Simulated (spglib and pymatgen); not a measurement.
Space group I4/mmm (No. 139); a = 3.783 Å, b = 3.783 Å, c = 10.323 Å, α = 90.00°, β = 90.00°, γ = 90.00°

```json
[
 {"atom": "Ce", "site": "2a", "symmetry": "4/mmm", "x": "0.0000", "y": "0.0000", "z": "0.0000"},
 {"atom": "Fe", "site": "4d", "symmetry": "-4m2", "x": "0.0000", "y": "0.5000", "z": "0.2500"},
 {"atom": "P", "site": "4e", "symmetry": "4mm", "x": "0.0000", "y": "0.0000", "z": "0.3544"}
]
```

### Question
Compute the powder pattern for Cu Kα radiation (λ = 1.54184 Å).

### Answer
Simulated powder pattern, Cu Kα, λ = 1.54184 Å (kinematic, ideal powder, no thermal factors, no anomalous dispersion; the 30 strongest lines at most, above 1 %, up to 2θ = 90°):

| 2θ (°) | d (Å) | I/Imax (%) | hkl |
|---|---|---|---|
| 25.07 | 3.552 | 49 | (101) |
| 33.50 | 2.675 | 7.7 | (110) |
| 34.76 | 2.581 | 23 | (004) |
| 35.26 | 2.545 | 79 | (103) |
| 37.88 | 2.375 | 100 | (112) |
| 48.11 | 1.891 | 43 | (200) |
| 50.35 | 1.812 | 16 | (105) |
| 55.00 | 1.669 | 12 | (211) |
| 60.71 | 1.526 | 17 | (204) |
| 61.03 | 1.518 | 31 | (213) |
| 64.39 | 1.447 | 30 | (116) |
| 68.26 | 1.374 | 1.9 | (107) |
| 70.40 | 1.337 | 13 | (220) |
| 72.19 | 1.309 | 11 | (215) |
| 73.37 | 1.290 | 4.7 | (008) |
| 74.56 | 1.273 | 1.2 | (206) |
| 76.04 | 1.252 | 2.3 | (301) |
| 80.25 | 1.196 | 1.6 | (310) |
| 80.97 | 1.187 | 7.1 | (224) |
| 81.26 | 1.184 | 7.0 | (303) |
| 82.83 | 1.165 | 19 | (312) |
| 87.82 | 1.112 | 2.0 | (217) |
| 89.23 | 1.098 | 4.0 | (109) |

The structure is the DFT-relaxed one (GGA, GGA+U or r2SCAN) of Materials Project entry mp-6957. By spglib and pymatgen, symprec 0.01 Å.
